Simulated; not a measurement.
# A ladder of settings on I-43d (COD entry) Si3N4, size series (28 atoms)

Aim: see how far forces, energy, pressure and gap of I-43d (COD entry) Si3N4, size series (28 atoms) move when the settings change, and what each change costs. A setting counts as converged where the r.m.s. difference of forces stays under 1 % of the r.m.s. force.

Method: Kohn-Sham DFT, PBE, PAW (set soft_2), plane waves.

## Step 1: Starting point

The cell holds 28 atoms: 12 Si and 16 N. Its edges and angles: a = 6.475 Å, b = 6.475 Å, c = 6.475 Å, α = 90.0°, β = 90.0°, γ = 90.0°. It derives from Si3N4 (I-43d, COD entry), repeated 1×1×1. I-43d (COD entry) Si3N4 (cell 6.475, 6.475, 6.475, 90, 90, 90), 1 x 1 x 1 conventional cells; every coordinate displaced by a Gaussian of 0.03 Å.

As a file:

```
Si N
1.0
     6.47470    0.00000    0.00000
     0.00000    6.47470    0.00000
     0.00000    0.00000    6.47470
Si N
12 16
Cartesian
  2.4133 3.2978 4.8792
  0.8016 3.2394 1.5994
  4.0642 6.4417 4.8637
  5.6720 6.4450 1.6454
  4.9331 2.4261 3.2374
  1.5989 0.8259 3.2498
  4.8123 4.0337 0.0451
  1.6051 5.6593 0.0359
  3.1839 4.8077 2.4262
  3.2655 1.6474 0.8224
  6.4673 4.8883 3.9878
  6.4616 1.6116 5.6666
  1.8177 1.8293 1.8536
  1.3886 4.6584 5.0722
  4.6198 5.0633 1.4246
  5.0452 1.4056 4.6692
  3.4558 3.4366 3.4660
  6.2609 3.0383 0.1665
  0.1811 6.2582 3.0560
  3.0814 0.1753 6.2750
  5.0359 5.0861 5.0832
  4.6625 1.4558 1.8490
  1.4507 1.8051 4.6247
  1.8310 4.7076 1.3841
  0.2017 0.1878 0.2168
  3.0109 6.2684 3.4174
  3.4280 3.0388 6.2349
  6.3302 3.4776 3.0330
```

## Step 2: Plane-wave single point

This run is the reference for what follows, at a cutoff of 420 eV.

Contents of input.yaml:

```yaml
crystal:
  lattice:
    - [6.4747, 0.0, 0.0]
    - [0.0, 6.4747, 0.0]
    - [0.0, 0.0, 6.4747]
  atoms:
    - { symbol: Si, position: [0.37273, 0.50933, 0.75358] }
    - { symbol: Si, position: [0.1238, 0.50032, 0.24703] }
    - { symbol: Si, position: [0.62771, 0.99491, 0.75119] }
    - { symbol: Si, position: [0.87603, 0.99542, 0.25413] }
    [... 18 atom lines left out ...]
    - { symbol: "N", position: [0.22405, 0.27879, 0.71428] }
    - { symbol: "N", position: [0.28279, 0.72707, 0.21377] }
    - { symbol: "N", position: [0.03115, 0.02901, 0.03349] }
    - { symbol: "N", position: [0.46502, 0.96814, 0.52781] }
    - { symbol: "N", position: [0.52944, 0.46933, 0.96296] }
    - { symbol: "N", position: [0.97769, 0.53711, 0.46844] }
kpoints:
  mp_grid: { grid: [2, 2, 2] }
hamiltonian:
  xc: pbe
scf:
  occupations: { method: gaussian, width: 0.025 }
output:
  forces: true
  stress: true
  populations: intrinsic
  dos:
    method: { smearing: { sigma: 0.1 } }
    de: 0.1
    projected: { site_lists: { "N": ["N"], Si: [Si] } }
  eigenvalues: true
  write_density: true
  write_potential: true
  volumetric_format: npy
  elf: true
```

On the command line:

```sh
dft run input.yaml --threads 4 --pin off --max-ram 8192MiB --backend cpu --events-out ev --progress --plain --runs-dir out
```

Numbers of over 12 decimals in the logs are rounded to 6 here.

Log:

```text
Engine: dft, aarch64-unknown-linux-gnu
Pseudopotentials: kind: paw
Pseudopotential: Si, paw, valence charge 4, recommended cutoff 420 eV (normal), Si.paw
Pseudopotential: N, paw, valence charge 5, recommended cutoff 420 eV (normal), N.paw
Functional definition: PBE
  parameter kappa = 0.804
  parameter beta = 0.066725
  exchange = pbe_x(kappa = kappa, mu = beta*pi^2/3)
  correlation = pbe_c(beta = beta)
Crystal: 28 atoms, lattice volume = 271.431 Å³
Basis set: ecut = 420 eV, 5377 PW (Γ), exchange–correlation on 90×90×90 points (8 copies of the dense FFT grid, shifted against one another)
Bands: 92, of which v1, the nominal top of the filled ones, is band 64 counted from 1 (63 counted from 0)
Symmetry: 1 space group operations
Space group: P1 (ITA 1), of the structure as read, at distance tolerance 6.5e-5 Å
k-points: 8
Non-local potential: Si, projectors of the file, l = 0: 2, l = 1: 2, l = 2: 2
Non-local potential: N, projectors of the file, l = 0: 2, l = 1: 2, l = 2: 1
PAW form: soft (Blöchl's): semilocal exchange-correlation on the pseudo side does not see the compensation charge
PAW one-centre angular grid: Si, 110 points (default); XC on 64 Gauss nodes
PAW one-centre angular grid: N, 110 points (default); XC on 64 Gauss nodes
Initial density: superposition of atomic densities (neutral atoms: chi_scale 0, normalization atom), corrected by the library's trained network
Initial wavefunctions: pseudopotential atomic-orbital guess
Functional: x = pbe(κ = 0.804, μ = 0.219515), c = pbe(β = 0.066725)
SCF iter   1: F=—  HF=-13799.932136 eV  |F-HF|=—  |Δ(HF+E_count)|=         —  Δρ=2.49e-3  dr2=8.68e-3  ethr=1.77e-3  ⟨swp⟩=6.0  Hψ=3341  notcnv=0  defer=78
preconditioner: auto → Resta (q_TF=auto, 2.407 Å⁻¹)  ε∞=4.3  [insulator: Δε(μ)=3.735 eV  Ē_g=14.075 eV  σ=0.025 eV  W_gap=1.00  n_scr=80 (ndim 8)  ℏωp=25.5 eV  f_vac=0.000  D(μ)=0.00/eV (n_scr^D=0)  ε∞_Penn≈4.3]
SCF iter   2: F=—  HF=-13799.936796 eV  |F-HF|=—  |Δ(HF+E_count)|=   4.66e-3  Δρ=1.38e-3  dr2=2.09e-3  ethr=6.78e-6  ⟨swp⟩=2.0  Hψ=1214  notcnv=0  defer=141
SCF iter   3: F=—  HF=-13799.937846 eV  |F-HF|=—  |Δ(HF+E_count)|=   1.05e-3  Δρ=2.77e-4  dr2=1.38e-4  ethr=1.63e-6  ⟨swp⟩=3.0  Hψ=1109  notcnv=0  defer=141
SCF iter   4: F=—  HF=-13799.937892 eV  |F-HF|=—  |Δ(HF+E_count)|=   4.66e-5  Δρ=7.86e-5  dr2=8.90e-6  ethr=1.07e-7  ⟨swp⟩=2.0  Hψ=1038  notcnv=0  defer=141
SCF iter   5: F=—  HF=-13799.937791 eV  |F-HF|=—  |Δ(HF+E_count)|=   1.01e-4  Δρ=2.79e-5  dr2=1.30e-6  ethr=6.96e-9  ⟨swp⟩=2.0  Hψ=1008  notcnv=0  defer=141
SCF iter   6: F=—  HF=-13799.937792 eV  |F-HF|=—  |Δ(HF+E_count)|=   4.73e-7  Δρ=1.01e-5  dr2=2.01e-7  ethr=1.01e-9  ⟨swp⟩=2.5  Hψ=999  notcnv=0  defer=141
SCF iter   7: F=-13799.937792 eV  HF=-13799.937792 eV  |F-HF|=1.54e-9  |Δ(HF+E_count)|=   7.49e-8  Δρ=2.30e-6  dr2=1.28e-8  ethr=7.81e-11  ⟨swp⟩=17.5  Hψ=5575  notcnv=0
SCF 1 converged in 7 iterations: F = -13799.937792 eV  dr2 = 1.28e-8
  greatest PAW one-centre occupation: 0.793 electrons in one spin orbital (limit 2), on the N atom at site 23 (counted from 0), in its partial waves of l = 0
SCF converged after 7 iterations
Free energy (F): -13799.937792 eV
Harris-Foulkes:  -13799.937792 eV  (|F-HF|=1.54e-9)
Internal energy: -13799.937792 eV  (E = F + TS)
E sigma→0 (E₀):  -13799.937792 eV
Fermi energy:    11.340212 eV
--- Per-component energies (eV) ---
  E_band       = 277.876508
  E_kinetic    = 2698.866112
  E_local      = -3511.234823  (includes V_loc(G=0)·N_el)
  E_nonlocal   = 1017.536652
  E_hartree    = 1121.439386
  E_xc         = -1653.036383
  E_vxc        = -1823.367982  (∫ρ·V_xc dr)
  E_paw        = -8199.630588  (= ΣΔE_a)
  E_vpaw       = -346.804366  (= ΣTr[D̂ρ^β])
  E_aug_tail   = 0.001680  (compensation charges beyond the density's cutoff)
  E_ewald      = -5273.879828
  E_smearing   = -0.000000  (= −TS)
  E_closure    = -0.000000  (closes the sum)
  Σ components = -13799.937792   (vs F -13799.937792, Δ=0.00e0)
--- Forces (eV/Å), atoms counted from 1 ---
  atom   1  Si    -0.07436164    -1.43096070    -1.34096049
  atom   2  Si     0.55365002     0.16087580    -0.45324487
  atom   3  Si    -1.38671943     0.99820474    -0.74885269
  atom   4  Si    -0.85598326     0.77907303    -0.76457273
  atom   5  Si    -1.54463779     0.56749871     1.02191615
  atom   6  Si     1.04865666    -0.80173362    -0.24741443
  atom   7  Si     0.88644079     0.83749308    -1.39877885
  atom   8  Si     0.74289139     1.43761274    -2.11422165
  atom   9  Si     1.27297074     1.32758239     0.94856632
  atom  10  Si    -0.83125539    -1.18693970    -0.37913878
  atom  11  Si    -0.36719104    -0.90410463     3.02701725
  atom  12  Si     0.72147296    -0.33758715    -0.41481776
  atom  13  N      0.19240458     0.52651923    -1.14953551
  atom  14  N     -0.31549062     0.51727650    -0.09926336
[...]
atom  27  N      0.17941241    -0.29657859     1.41375617
  atom  28  N     -0.77010836    -0.90254274    -0.35538209
  max |Σ_I F_I| component: 2.22e-5 eV/Å
--- Stress (GPa, compression-positive) ---
        0.449807      -0.748755       1.256195
       -0.748754       3.391390      -0.698762
        1.256196      -0.698762       4.386802
  P = ⅓ Tr σ = 2.7427 GPa (27.427 kbar)
--- Band table (eV; the first three rows and the last of 8) ---
  k-point 0: bands = ["-8.8862", "-6.9993", "-6.8447", "-6.6980", [... 76 levels ...], "17.0350", "17.0960", "17.6307", "17.6646", "17.6935", "17.8412", "17.8963", "17.9762", "17.9924", "18.1199", "18.6665", "18.7908"]
[...]
--- intrinsic populations: 28 sites ---
  site symbol       q [e]
     0     Si      2.5977
     1     Si      2.6184
     2     Si      2.6070
[...]
27      N      6.0487
  spilling = 0.000000 (of n_electrons = 128.000000)
```

Run time: 4.7 s. Hardware: 4 threads of Arm Neoverse V2, shared host; peak memory 0.9 GiB.

Numbers from this run:

* free energy: -13799.9378 eV
* free energy per atom: -492.8549 eV/atom
* SCF cycles: 7
* pressure: 2.743 GPa
* r.m.s. force component: 0.96 eV/Å
* longest force: 3.18 eV/Å
* Fermi energy: 11.34 eV
* gap (highest filled to lowest empty level): 3.745 eV

The r.m.s. force component of 0.96 eV/Å and the pressure of 2.7 GPa set the scale for the differences below.

## Step 3: K-mesh 3×3×3

A denser mesh tests the sampling of the Brillouin zone.

input.yaml, the sections that differ from step 2:

```yaml
kpoints:
  mp_grid: { grid: [3, 3, 3] }
output:
  forces: true
  stress: true
  populations: true
  dos:
    method: { smearing: { sigma: 0.15 } }
    de: 0.1
    projected: { site_lists: { "N": ["N"], Si: [Si] } }
  eigenvalues: true
# crystal, hamiltonian, scf: as in step 2
```

Log:

```text
[...]
Crystal: 28 atoms, lattice volume = 271.431 Å³
Basis set: ecut = 420 eV, 5377 PW (Γ), exchange–correlation on 90×90×90 points (8 copies of the dense FFT grid, shifted against one another)
Bands: 92, of which v1, the nominal top of the filled ones, is band 64 counted from 1 (63 counted from 0)
Symmetry: 1 space group operations
[...]
k-points: 14 of 27 (time reversal used)
[...]
SCF iter   1: F=—  HF=-13799.949311 eV  |F-HF|=—  |Δ(HF+E_count)|=         —  Δρ=2.51e-3  dr2=8.75e-3  ethr=1.77e-3  ⟨swp⟩=6.0  Hψ=5866  notcnv=0  defer=134
[...]
SCF iter   6: F=—  HF=-13799.953988 eV  |F-HF|=—  |Δ(HF+E_count)|=   6.35e-7  Δρ=6.93e-6  dr2=1.09e-7  ethr=1.08e-9  ⟨swp⟩=3.0  Hψ=1859  notcnv=0  defer=246
SCF iter   7: F=-13799.953988 eV  HF=-13799.953988 eV  |F-HF|=2.84e-9  |Δ(HF+E_count)|=   3.90e-8  Δρ=2.14e-6  dr2=1.13e-8  ethr=7.81e-11  ⟨swp⟩=13.6  Hψ=6733  notcnv=0
SCF 1 converged in 7 iterations: F = -13799.953988 eV  dr2 = 1.13e-8
[...]
SCF converged after 7 iterations
Free energy (F): -13799.953988 eV
[...]
Internal energy: -13799.953988 eV  (E = F + TS)
E sigma→0 (E₀):  -13799.953988 eV
Fermi energy:    11.359403 eV
[...]
Σ components = -13799.953988   (vs F -13799.953988, Δ=0.00e0)
--- Forces (eV/Å), atoms counted from 1 ---
  atom   1  Si    -0.07500506    -1.42944506    -1.34088647
  atom   2  Si     0.55352744     0.16147867    -0.45398558
  atom   3  Si    -1.38565789     0.99751215    -0.74992010
  atom   4  Si    -0.85453584     0.77855838    -0.76472508
[...]
atom  28  N     -0.76708405    -0.90376170    -0.35104243
  max |Σ_I F_I| component: 2.24e-5 eV/Å
--- Stress (GPa, compression-positive) ---
        0.453816      -0.749315       1.257001
       -0.749314       3.404732      -0.696813
        1.257002      -0.696813       4.400996
  P = ⅓ Tr σ = 2.7532 GPa (27.532 kbar)
--- Band table (eV; the first three rows and the last of 14) ---
[...]
--- Löwdin populations: 28 sites ---
  site symbol       q [e]
     0     Si      2.5803
     1     Si      2.6012
     2     Si      2.5901
[...]
27      N      5.9520
  spilling = 0.013757 (of n_electrons = 128.000000)
```

It took 14 s on 4 threads; peak memory 0.89 GiB; 55 s of CPU time.

Forces differ from the reference by 2.5 meV/Å r.m.s., 0.26 % of their size, well within a tolerance of 1 %; the energy by -0.58 meV/atom and the gap by +0.064 eV. It took 14 s and 7 cycles; the reference's time can't be set against it, since the two runs asked for unlike analyses.

## Step 4: Γ point alone

Γ alone is the cheapest sampling; it is sound only if the cell is large enough.

input.yaml, as its differences from that of step 3:

```diff
@@ -8,3 +8,3 @@
 kpoints:
-  mp_grid: { grid: [3, 3, 3] }
+  mp_grid: { grid: [1, 1, 1] }
 hamiltonian:
```

Log:

```text
[...]
Crystal: 28 atoms, lattice volume = 271.431 Å³
Basis set: ecut = 420 eV, 5377 PW (Γ), exchange–correlation on 90×90×90 points (8 copies of the dense FFT grid, shifted against one another)
Bands: 92, of which v1, the nominal top of the filled ones, is band 64 counted from 1 (63 counted from 0)
Symmetry: 1 space group operations
[...]
k-points: 1
[...]
SCF iter   1: F=—  HF=-13797.158974 eV  |F-HF|=—  |Δ(HF+E_count)|=         —  Δρ=4.90e-3  dr2=6.43e-2  ethr=1.77e-3  ⟨swp⟩=6.0  Hψ=417  notcnv=0  defer=11
[...]
SCF iter   7: F=-13797.163298 eV  HF=-13797.163298 eV  |F-HF|=5.15e-8  |Δ(HF+E_count)|=   9.84e-7  Δρ=4.74e-6  dr2=4.89e-8  ethr=7.81e-11  ⟨swp⟩=12.0  Hψ=485  notcnv=0
SCF 1 converged in 7 iterations: F = -13797.163298 eV  dr2 = 4.89e-8
[...]
SCF converged after 7 iterations
Free energy (F): -13797.163298 eV
[...]
Internal energy: -13797.163298 eV  (E = F + TS)
E sigma→0 (E₀):  -13797.163298 eV
Fermi energy:    11.600499 eV
[...]
--- Forces (eV/Å), atoms counted from 1 ---
  atom   1  Si    -0.04848666    -1.47238755    -1.35631458
  atom   2  Si     0.55072209     0.16178088    -0.39598064
  atom   3  Si    -1.37748972     1.00029795    -0.67970258
  atom   4  Si    -0.86718026     0.80080455    -0.75890497
  atom   5  Si    -1.61945587     0.54635730     1.00481475
  atom   6  Si     1.07912699    -0.79191676    -0.21864104
  atom   7  Si     0.87884502     0.83278476    -1.42346986
  atom   8  Si     0.77444960     1.45199424    -2.10273283
  atom   9  Si     1.30434764     1.39550188     0.93314922
  atom  10  Si    -0.82915602    -1.21425117    -0.37464836
  atom  11  Si    -0.33929437    -0.90465806     2.98690751
  atom  12  Si     0.69619913    -0.32971188    -0.43782193
  atom  13  N      0.48041552     0.82068386    -0.89332743
  atom  14  N     -0.54192442     0.19482790     0.17529311
[...]
atom  27  N      0.46162331    -0.53139191     1.17410859
  atom  28  N     -1.00845355    -0.63495540    -0.67305608
  max |Σ_I F_I| component: 1.53e-5 eV/Å
--- Stress (GPa, compression-positive) ---
        2.244284      -0.680011       1.222799
       -0.680010       4.749180      -0.733653
        1.222800      -0.733653       5.792613
  P = ⅓ Tr σ = 4.2620 GPa (42.620 kbar)
--- Band table (eV) ---
[...]
--- Löwdin populations: 28 sites ---
  site symbol       q [e]
     0     Si      2.5674
     1     Si      2.5872
     2     Si      2.5763
[...]
27      N      5.9606
  spilling = 0.013874 (of n_electrons = 128.000000)
```

Elapsed: 1.4 s, on 4 threads; peak memory 0.36 GiB; 3.6 s of CPU time.

Forces differ from the reference by 211 meV/Å r.m.s., 22 % of their size, far over a tolerance of 1 %; the energy by +99 meV/atom, the pressure by +1.5 GPa and the gap by +0.56 eV. The setting is coarser than the default on purpose.

## Step 5: Functional LDA

LDA has no gradient correction and tends to overbind.

This step: Kohn-Sham DFT, LDA, PAW (set soft_2), plane waves.

input.yaml, the sections that differ from step 4:

```yaml
kpoints:
  mp_grid: { grid: [2, 2, 2] }
hamiltonian:
  xc: lda
output:
  forces: true
  stress: true
  populations: true
  dos:
    method: { smearing: { sigma: 0.1 } }
    de: 0.1
    projected: { site_lists: { "N": ["N"], Si: [Si] } }
  eigenvalues: true
# crystal, scf: as in step 4
```

Log:

```text
[...]
Crystal: 28 atoms, lattice volume = 271.431 Å³
Basis set: ecut = 420 eV, 5377 PW (Γ)
Bands: 92, of which v1, the nominal top of the filled ones, is band 64 counted from 1 (63 counted from 0)
Symmetry: 1 space group operations
[...]
k-points: 8
[...]
SCF iter   1: F=—  HF=-13318.230324 eV  |F-HF|=—  |Δ(HF+E_count)|=         —  Δρ=1.08e-2  dr2=3.18e-1  ethr=1.77e-3  ⟨swp⟩=6.0  Hψ=3339  notcnv=0  defer=79
[...]
SCF iter   6: F=—  HF=-13318.133562 eV  |F-HF|=—  |Δ(HF+E_count)|=   1.52e-6  Δρ=9.24e-6  dr2=2.14e-7  ethr=7.91e-9  ⟨swp⟩=2.0  Hψ=1051  notcnv=0  defer=190
SCF iter   7: F=-13318.133562 eV  HF=-13318.133562 eV  |F-HF|=1.22e-8  |Δ(HF+E_count)|=   2.36e-8  Δρ=2.99e-6  dr2=2.00e-8  ethr=7.81e-11  ⟨swp⟩=14.2  Hψ=3846  notcnv=0
SCF 1 converged in 7 iterations: F = -13318.133562 eV  dr2 = 2.00e-8
[...]
SCF converged after 7 iterations
Free energy (F): -13318.133562 eV
[...]
Internal energy: -13318.133562 eV  (E = F + TS)
E sigma→0 (E₀):  -13318.133562 eV
Fermi energy:    10.976490 eV
[...]
Σ components = -13318.133562   (vs F -13318.133562, Δ=0.00e0)
--- Forces (eV/Å), atoms counted from 1 ---
  atom   1  Si    -0.05040634    -1.42101515    -1.31475484
  atom   2  Si     0.54072845     0.15404963    -0.42238886
  atom   3  Si    -1.35000584     0.97805147    -0.70374639
  atom   4  Si    -0.83855911     0.75694800    -0.75166248
[...]
atom  28  N     -0.79034211    -0.84695580    -0.39547105
  max |Σ_I F_I| component: 1.58e-5 eV/Å
--- Stress (GPa, compression-positive) ---
       -9.040644      -0.680303       1.187921
       -0.680303      -6.241043      -0.676556
        1.187921      -0.676556      -5.294775
  P = ⅓ Tr σ = -6.8588 GPa (-68.588 kbar)
--- Band table (eV; the first three rows and the last of 8) ---
[...]
--- Löwdin populations: 28 sites ---
  site symbol       q [e]
     0     Si      2.6160
     1     Si      2.6348
     2     Si      2.6258
[...]
27      N      5.9249
  spilling = 0.013883 (of n_electrons = 128.000000)
```

Run time: 4.3 s. Hardware: 4 threads; peak memory 0.83 GiB.

Forces differ from the reference by 37 meV/Å r.m.s., 3.8 % of their size; the pressure by -9.6 GPa and the gap by -0.17 eV.

[end of part 1 of 3]

[Logs are printed without paths, hosts, clocks, repeated set-up lines and the standing remarks that a program may print on its own settings, such as how far it seeks lower states.]

[Hosts, paths, dates, database ids (printed as entryN), source tags and the programs' standing remarks are cut or masked in the printed files.]
